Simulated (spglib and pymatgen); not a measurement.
# Pr₃W(ClO₂)₃ in P6₃/m

Space group P6₃/m (No. 176); a = 9.4300 Å, b = 9.4300 Å, c = 5.4459 Å, α = 90.00°, β = 90.00°, γ = 120.00°

```
atom  site  symmetry       x       y       z
----  ----  --------  ------  ------  ------
Pr      6h       m..  0.4045  0.3141  0.2500
W       2c      -6..  0.3333  0.6667  0.2500
Cl      6h       m..  0.0481  0.2405  0.2500
O      12i         1  0.1602  0.6360  0.0187
```

Task: State what symmetry allows for the dielectric, piezoelectric and elastic tensors.

Result: 
```
Item                                                                                    Value
------------------------  -------------------------------------------------------------------
Point group                                                                               6/m
Centre of inversion                                                                       yes
Chiral (Sohncke) group                                                                     no
Spontaneous polarisation                                                            forbidden
Dielectric tensor                                       2 independent; non-zero ε11, ε22, ε33
Piezoelectric tensor                                                                 all zero
Elastic tensor            5 independent; non-zero C11, C12, C13, C22, C23, C33, C44, C55, C66
```

(Cartesian frame: a along x, b in the xy plane; Voigt indices.)

The structure is the DFT-relaxed one (GGA, GGA+U or r2SCAN) of Materials Project entry mp-555930. (spglib and pymatgen; tolerance 0.01 Å.)
